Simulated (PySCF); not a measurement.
Gas-phase reaction: 3 N2 + 4 SiH4 = 4 H2SiNH + 2 NH2

Energies from PySCF, thermal terms from the rigid-rotor harmonic-oscillator model, ideal gas at 1 bar. † marks an energy on the PBE0/def2-TZVP geometry and frequencies; other levels use their own. MP2 and CCSD(T) freeze the core. Open shells (unrestricted): NH2 (multiplicity 2); the rest are closed-shell singlets. H2SiNH: computed as isolated molecules; such fragments, hydroxides, amides, oligomers or adducts are transient or little studied in the gas. MP2 isn't extrapolated to the basis-set limit; its ΔH°(298 K) is 1096.8 kJ in def2-SVP and 942.1 kJ in def2-TZVPP. CCSD(T) isn't extrapolated to the basis-set limit; its ΔH°(298 K) is 1087.8 kJ in def2-SVP and 944.8 kJ in def2-TZVPP. The harmonic model lacks anharmonicity and excited electronic states, which grow with temperature; levels with a mode under 35 cm⁻¹ are left out. Warning, large T1 diagnostic: H2SiNH (CCSD(T)/def2-SVP†).

```csv
level,"ΔE electronic, kJ","ΔH°(298 K), kJ","ΔS°(298 K), J/K","ΔG°(1400 K), kJ"
CCSD(T)/def2-SVP†,1052,1088,-21,1107
HF/def2-TZVP†,995,1031,-21,1051
M06-2X/def2-TZVP†,894,930,-21,950
MP2/def2-SVP†,1060,1097,-21,1116
PBE0/def2-QZVP†,799,835,-21,854
PBE0/def2-TZVP,834,870,-21,889
ωB97M-V/def2-TZVP†,894,931,-21,950
```
ΔH° is lowest at PBE0/def2-QZVP† and highest at MP2/def2-SVP†. No reference value is set beside these.
